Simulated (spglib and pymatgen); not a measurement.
**CsVFeF₆ structure problem**

Space group Imma (No. 74); a = 7.4262 Å, b = 7.6218 Å, c = 10.7368 Å, α = 90.00°, β = 90.00°, γ = 90.00°

```csv
atom,site,symmetry,x,y,z
Cs,4e,mm2,0.0000,0.2500,0.6239
V,4a,2/m..,0.0000,0.0000,0.0000
Fe,4c,.2/m.,0.2500,0.2500,0.2500
F,4e,mm2,0.0000,0.7500,0.0663
F,4e,mm2,0.0000,0.2500,0.3250
F,16j,1,0.1892,0.0468,0.1212
```

Question: List the strongest reflections for Cu Kα radiation (λ = 1.54184 Å).

Answer: Simulated powder pattern, Cu Kα, λ = 1.54184 Å (kinematic, ideal powder, no thermal factors, no anomalous dispersion; the 30 strongest lines at most, above 1 %, up to 2θ = 90°):

```json
[
 {"2θ (°)": "23.34", "d (Å)": "3.811", "I/Imax (%)": "20", "hkl": "(020)"},
 {"2θ (°)": "23.55", "d (Å)": "3.778", "I/Imax (%)": "72", "hkl": "(112)"},
 {"2θ (°)": "23.97", "d (Å)": "3.713", "I/Imax (%)": "16", "hkl": "(200)"},
 {"2θ (°)": "27.53", "d (Å)": "3.240", "I/Imax (%)": "54", "hkl": "(013)"},
 {"2θ (°)": "27.59", "d (Å)": "3.233", "I/Imax (%)": "100", "hkl": "(121)"},
 {"2θ (°)": "27.67", "d (Å)": "3.224", "I/Imax (%)": "47", "hkl": "(103)"},
 {"2θ (°)": "27.99", "d (Å)": "3.188", "I/Imax (%)": "97", "hkl": "(211)"},
 {"2θ (°)": "28.73", "d (Å)": "3.108", "I/Imax (%)": "24", "hkl": "(022)"},
 {"2θ (°)": "29.24", "d (Å)": "3.054", "I/Imax (%)": "23", "hkl": "(202)"},
 {"2θ (°)": "33.70", "d (Å)": "2.659", "I/Imax (%)": "15", "hkl": "(220)"},
 {"2θ (°)": "36.51", "d (Å)": "2.461", "I/Imax (%)": "13", "hkl": "(123)"},
 {"2θ (°)": "36.82", "d (Å)": "2.441", "I/Imax (%)": "9.4", "hkl": "(213)"},
 {"2θ (°)": "43.69", "d (Å)": "2.072", "I/Imax (%)": "29", "hkl": "(033)"},
 {"2θ (°)": "44.00", "d (Å)": "2.058", "I/Imax (%)": "15", "hkl": "(231)"},
 {"2θ (°)": "44.45", "d (Å)": "2.038", "I/Imax (%)": "9.8", "hkl": "(321)"},
 {"2θ (°)": "44.50", "d (Å)": "2.036", "I/Imax (%)": "25", "hkl": "(303)"},
 {"2θ (°)": "47.73", "d (Å)": "1.905", "I/Imax (%)": "21", "hkl": "(040)"},
 {"2θ (°)": "48.17", "d (Å)": "1.889", "I/Imax (%)": "75", "hkl": "(224)"},
 {"2θ (°)": "49.07", "d (Å)": "1.857", "I/Imax (%)": "16", "hkl": "(400)"},
 {"2θ (°)": "54.07", "d (Å)": "1.696", "I/Imax (%)": "15", "hkl": "(116)"},
 {"2θ (°)": "54.51", "d (Å)": "1.684", "I/Imax (%)": "14", "hkl": "(332)"},
 {"2θ (°)": "55.02", "d (Å)": "1.669", "I/Imax (%)": "8.9", "hkl": "(420)"},
 {"2θ (°)": "56.06", "d (Å)": "1.640", "I/Imax (%)": "14", "hkl": "(143)"},
 {"2θ (°)": "57.19", "d (Å)": "1.611", "I/Imax (%)": "15", "hkl": "(413)"},
 {"2θ (°)": "66.92", "d (Å)": "1.398", "I/Imax (%)": "9.8", "hkl": "(251)"},
 {"2θ (°)": "66.96", "d (Å)": "1.397", "I/Imax (%)": "8.9", "hkl": "(127)"},
 {"2θ (°)": "67.16", "d (Å)": "1.394", "I/Imax (%)": "10", "hkl": "(217)"},
 {"2θ (°)": "67.30", "d (Å)": "1.391", "I/Imax (%)": "9.7", "hkl": "(343)"},
 {"2θ (°)": "67.78", "d (Å)": "1.383", "I/Imax (%)": "9.2", "hkl": "(433)"},
 {"2θ (°)": "70.87", "d (Å)": "1.330", "I/Imax (%)": "9.8", "hkl": "(440)"}
]
```

Coordinates from mp-1228886 of the Materials Project (computed, not measured). By spglib and pymatgen, symprec 0.01 Å.
